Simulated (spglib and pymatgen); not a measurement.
Space group Fm-3m (No. 225); a = b = c = 10.4025 Å, α = β = γ = 90.00°

```
atom  site  symmetry       x       y       z
----  ----  --------  ------  ------  ------
K       8c      -43m  0.2500  0.2500  0.2500
Li      4b      m-3m  0.5000  0.5000  0.5000
Y       4a      m-3m  0.0000  0.0000  0.0000
Cl     24e      4m.m  0.0000  0.0000  0.2530
```

Problem. List all atoms of the conventional cell.

Solution. 40 atoms, in fractional coordinates:

```json
[
 {"atom": "K", "x": "0.2500", "y": "0.2500", "z": "0.2500"},
 {"atom": "K", "x": "0.2500", "y": "0.2500", "z": "0.7500"},
 {"atom": "K", "x": "0.2500", "y": "0.7500", "z": "0.2500"},
 {"atom": "K", "x": "0.2500", "y": "0.7500", "z": "0.7500"},
 {"atom": "K", "x": "0.7500", "y": "0.2500", "z": "0.2500"},
 {"atom": "K", "x": "0.7500", "y": "0.2500", "z": "0.7500"},
 {"atom": "K", "x": "0.7500", "y": "0.7500", "z": "0.2500"},
 {"atom": "K", "x": "0.7500", "y": "0.7500", "z": "0.7500"},
 {"atom": "Li", "x": "0.0000", "y": "0.0000", "z": "0.5000"},
 {"atom": "Li", "x": "0.0000", "y": "0.5000", "z": "0.0000"},
 {"atom": "Li", "x": "0.5000", "y": "0.0000", "z": "0.0000"},
 {"atom": "Li", "x": "0.5000", "y": "0.5000", "z": "0.5000"},
 {"atom": "Y", "x": "0.0000", "y": "0.0000", "z": "0.0000"},
 {"atom": "Y", "x": "0.0000", "y": "0.5000", "z": "0.5000"},
 {"atom": "Y", "x": "0.5000", "y": "0.0000", "z": "0.5000"},
 {"atom": "Y", "x": "0.5000", "y": "0.5000", "z": "0.0000"},
 {"atom": "Cl", "x": "0.0000", "y": "0.0000", "z": "0.2530"},
 {"atom": "Cl", "x": "0.0000", "y": "0.0000", "z": "0.7470"},
 {"atom": "Cl", "x": "0.0000", "y": "0.2470", "z": "0.5000"},
 {"atom": "Cl", "x": "0.0000", "y": "0.2530", "z": "0.0000"},
 {"atom": "Cl", "x": "0.0000", "y": "0.5000", "z": "0.2470"},
 {"atom": "Cl", "x": "0.0000", "y": "0.5000", "z": "0.7530"},
 {"atom": "Cl", "x": "0.0000", "y": "0.7470", "z": "0.0000"},
 {"atom": "Cl", "x": "0.0000", "y": "0.7530", "z": "0.5000"},
 {"atom": "Cl", "x": "0.2470", "y": "0.0000", "z": "0.5000"},
 {"atom": "Cl", "x": "0.2470", "y": "0.5000", "z": "0.0000"},
 {"atom": "Cl", "x": "0.2530", "y": "0.0000", "z": "0.0000"},
 {"atom": "Cl", "x": "0.2530", "y": "0.5000", "z": "0.5000"},
 {"atom": "Cl", "x": "0.5000", "y": "0.0000", "z": "0.2470"},
 {"atom": "Cl", "x": "0.5000", "y": "0.0000", "z": "0.7530"},
 {"atom": "Cl", "x": "0.5000", "y": "0.2470", "z": "0.0000"},
 {"atom": "Cl", "x": "0.5000", "y": "0.2530", "z": "0.5000"},
 {"atom": "Cl", "x": "0.5000", "y": "0.5000", "z": "0.2530"},
 {"atom": "Cl", "x": "0.5000", "y": "0.5000", "z": "0.7470"},
 {"atom": "Cl", "x": "0.5000", "y": "0.7470", "z": "0.5000"},
 {"atom": "Cl", "x": "0.5000", "y": "0.7530", "z": "0.0000"},
 {"atom": "Cl", "x": "0.7470", "y": "0.0000", "z": "0.0000"},
 {"atom": "Cl", "x": "0.7470", "y": "0.5000", "z": "0.5000"},
 {"atom": "Cl", "x": "0.7530", "y": "0.0000", "z": "0.5000"},
 {"atom": "Cl", "x": "0.7530", "y": "0.5000", "z": "0.0000"}
]
```

Structure: Materials Project mp-1110863, relaxed with DFT. Worked out with spglib and pymatgen to 0.01 Å.
